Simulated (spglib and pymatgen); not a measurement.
# NdSm3 in Pm-3m

```cif
data_NdSm3
_chemical_formula_sum 'Nd1 Sm3'
_space_group_name_H-M_alt 'Pm-3m'
_space_group_IT_number 221
_space_group_name_Hall '-P 4 2 3'
_cell_length_a 5.15155
_cell_length_b 5.15155
_cell_length_c 5.15155
_cell_angle_alpha 90.000
_cell_angle_beta 90.000
_cell_angle_gamma 90.000
loop_
_atom_site_label
_atom_site_type_symbol
_atom_site_symmetry_multiplicity
_atom_site_Wyckoff_symbol
_atom_site_fract_x
_atom_site_fract_y
_atom_site_fract_z
_atom_site_occupancy
Nd1 Nd 1 a 0.00000 0.00000 0.00000 1
Sm1 Sm 3 c 0.00000 0.50000 0.50000 1
```

**Question.** Do the factor-group analysis of the Γ-point phonons.

**Answer.** Point group m-3m, 4 atoms in the primitive cell, 12 modes. Γ = 3T1u + T2u. Acoustic: T1u. IR active: 2T1u. Raman active: none. Silent: T2u. (Labels as in phonopy's character tables, standard setting.)

**Question.** Can this crystal be polar, piezoelectric or chiral, and how many independent tensor components has it?

**Answer.** 
```
Item                                                                                    Value
------------------------  -------------------------------------------------------------------
Point group                                                                              m-3m
Centre of inversion                                                                       yes
Chiral (Sohncke) group                                                                     no
Spontaneous polarisation                                                            forbidden
Dielectric tensor                                       1 independent; non-zero ε11, ε22, ε33
Piezoelectric tensor                                                                 all zero
Elastic tensor            3 independent; non-zero C11, C12, C13, C22, C23, C33, C44, C55, C66
```

(Cartesian frame: a along x, b in the xy plane; Voigt indices.)

The structure is the DFT-relaxed one (GGA, GGA+U or r2SCAN) of Materials Project entry mp-1186323. Analysis: spglib and pymatgen, 0.01 Å.
